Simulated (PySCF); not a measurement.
Gas-phase reaction: Si2O(OH)6 + O → 2 SiO(OH)2 + 2 OH

Method: PySCF energies (xtb for GFN2) plus ideal-gas RRHO corrections (1 bar). † marks an energy on the PBE0/def2-TZVP geometry and frequencies; other levels use their own. 6-31G* has spherical d functions here. Open shells (unrestricted): O (multiplicity 3, electronic degeneracy 9), OH (multiplicity 2, electronic degeneracy 4); the rest are closed-shell singlets. GFN2 has no spin-polarisation term. Spin-orbit splitting is ignored; it lowers the true energy and changes the entropy of O, OH. No R ln 2 is added for the mirror-image form of Si2O(OH)6. Si2O(OH)6, SiO(OH)2: computed as isolated molecules; such fragments, hydroxides, amides, oligomers or adducts are transient or little studied in the gas. The harmonic model lacks anharmonicity and excited electronic states, which grow with temperature; levels with a mode under 35 cm⁻¹ are left out. Internal rotation in Si2O(OH)6, SiO(OH)2 is treated as a harmonic vibration of one conformer, which makes the entropy rough.

ΔH° and ΔS° at 298 K: BLYP/def2-TZVP† 545 kJ, 338 J/K; GFN2-xTB 283 kJ, 327 J/K; HF/6-31G* 731 kJ, 337 J/K.

Q: With the heat capacities included, give log10 K (1 bar) at 600, 1000, 1200, 1400, 2500 K from BLYP/def2-TZVP†, GFN2-xTB, HF/6-31G*.

A: 
```tsv
T (K)	BLYP/def2-TZVP†	GFN2-xTB	HF/6-31G*
600	-30.0	-7.8	-46.2
1000	-11.4	1.6	-21.2
1200	-6.9	3.9	-15.0
1400	-3.7	5.5	-10.6
2500	4.5	9.3	0.6
```
